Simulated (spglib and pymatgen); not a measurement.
Zr$_{10}$(GaSb)$_{3}$: hexagonal, a = 8.3168 Å, b = 8.3168 Å, c = 5.7175 Å, α = 90.00°, β = 90.00°, γ = 120.00°.

Question: Compute d for (3 -2 -1) and (313) and their interplanar angle.

Answer: d(3 -2 -1) = 2.458 Å, d(313) = 1.379 Å, angle between normals 87.2°; both lie in the zone [-5 -12 9].

Question: Give the spacings of the planes (-2 3 1) and (-2 1 2) and the angle between them.

Answer: d(-2 3 1) = 2.458 Å, d(-2 1 2) = 2.356 Å, angle between normals 46.4°; both lie in the zone [524].

Question: Give the spacings of the planes (3 -1 0) and (130) and the angle between them.

Answer: d(3 -1 0) = 2.722 Å, d(130) = 1.998 Å, angle between normals 65.2°; both lie in the zone [001].

Structure: Materials Project mp-1215715, relaxed with DFT. Worked out with spglib and pymatgen to 0.01 Å.
